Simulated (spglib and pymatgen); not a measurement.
Tb$_{2}$MnNiO$_{6}$: monoclinic, a = 5.2936 Å, b = 5.6057 Å, c = 9.2324 Å, α = 90.00°, β = 124.62°, γ = 90.00°.

**Question.** Give the spacings of the planes (2 3 -2) and (-1 -1 2) and the angle between them.

**Answer.** d(2 3 -2) = 1.526 Å, d(-1 -1 2) = 3.427 Å, angle between normals 151.0°; both lie in the zone [4 -2 1].

**Question.** Give the spacings of the planes (2 -1 3) and (223) and the angle between them.

**Answer.** d(2 -1 3) = 1.286 Å, d(223) = 1.195 Å, angle between normals 38.5°; both lie in the zone [-3 0 2].

**Question.** Compute d for (-1 0 2) and (3 -2 0) and their interplanar angle.

**Answer.** d(-1 0 2) = 4.330 Å, d(3 -2 0) = 1.289 Å, angle between normals 107.9°; both lie in the zone [231].

Coordinates from mp-573037 of the Materials Project (computed, not measured). Worked out with spglib and pymatgen to 0.01 Å.
